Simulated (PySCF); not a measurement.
Gas-phase reaction: 2 BCl + 2 Cl + H₂O₂ = 2 BCl₂OH

Computed with PySCF and rigid-rotor harmonic-oscillator thermochemistry at 1 bar. † marks an energy on the PBE0/def2-TZVP geometry and frequencies. MP2 and CCSD(T) freeze the core. Open shells (unrestricted): Cl (multiplicity 2); the rest are closed-shell singlets. Spin-orbit splitting is ignored; it lowers the true energy and changes the entropy of Cl. BCl₂OH: computed as isolated molecules; such fragments, hydroxides, amides, oligomers or adducts are transient or little studied in the gas. MP2 isn't extrapolated to the basis-set limit. CCSD(T) isn't extrapolated to the basis-set limit.

```json
[
 {"level": "CCSD(T)/def2-TZVPP†", "ΔH°(298 K), kJ": "-1656"},
 {"level": "HF/def2-TZVP†", "ΔH°(298 K), kJ": "-1528"},
 {"level": "MP2/def2-TZVPP†", "ΔH°(298 K), kJ": "[?]"},
 {"level": "PBE/def2-TZVP†", "ΔH°(298 K), kJ": "[?]"},
 {"level": "PBE0/def2-QZVP†", "ΔH°(298 K), kJ": "-1734"},
 {"level": "LDA/def2-TZVP†", "ΔH°(298 K), kJ": "-1914"},
 {"level": "ωB97M-V/def2-TZVP†", "ΔH°(298 K), kJ": "[?]"}
]
```

Problem. Complete the blanks.

Solution. 
- MP2/def2-TZVPP†, ΔH°(298 K), kJ: -1770
- PBE/def2-TZVP†, ΔH°(298 K), kJ: -1716
- ωB97M-V/def2-TZVP†, ΔH°(298 K), kJ: -1712
